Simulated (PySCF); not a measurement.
Gas-phase reaction: Ga₂F₆ + Br₂ → 2 GaBr + 6 F

Method: PySCF energies plus ideal-gas RRHO corrections (1 bar). † marks an energy on the PBE0/def2-TZVP geometry and frequencies; other levels use their own. CCSD(T) freezes the core. 6-31G* has spherical d functions here. Open shells (unrestricted): F (multiplicity 2, electronic degeneracy 6); the rest are closed-shell singlets. Spin-orbit splitting is ignored; it lowers the true energy and changes the entropy of F. B3LYP is the form with VWN-RPA correlation. Br, Ga: all electrons, no relativistic terms. Ga₂F₆: computed as isolated molecules; such fragments, hydroxides, amides, oligomers or adducts are transient or little studied in the gas. CCSD(T) isn't extrapolated to the basis-set limit. The harmonic model lacks anharmonicity and excited electronic states, which grow with temperature; levels with a mode under 35 cm⁻¹ are left out. Soft modes under 120 cm⁻¹ make the harmonic entropy rough for Ga₂F₆.

ΔH° and ΔS° at 298 K: B3LYP/def2-TZVP† 2229 kJ, 793 J/K; CCSD(T)/def2-SVP† 2244 kJ, 793 J/K; HF/6-31G* 1521 kJ, 806 J/K; HF/def2-TZVP† 1545 kJ, 793 J/K.

### Question
With the heat capacities included, give log10 K (1 bar) at 500, 600, 1000, 1200, 2000 K from B3LYP/def2-TZVP†, CCSD(T)/def2-SVP†, HF/6-31G*, HF/def2-TZVP†.

### Answer
| T (K) | B3LYP/def2-TZVP† | CCSD(T)/def2-SVP† | HF/6-31G* | HF/def2-TZVP† |
|---|---|---|---|---|
| 500 | -191.4 | -192.9 | -116.8 | -119.9 |
| 600 | -152.6 | -153.9 | -90.3 | -93.0 |
| 1000 | -75.0 | -75.8 | -37.4 | -39.3 |
| 1200 | -55.7 | -56.3 | -24.2 | -25.9 |
| 2000 | -17.1 | -17.5 | 2.1 | 0.7 |
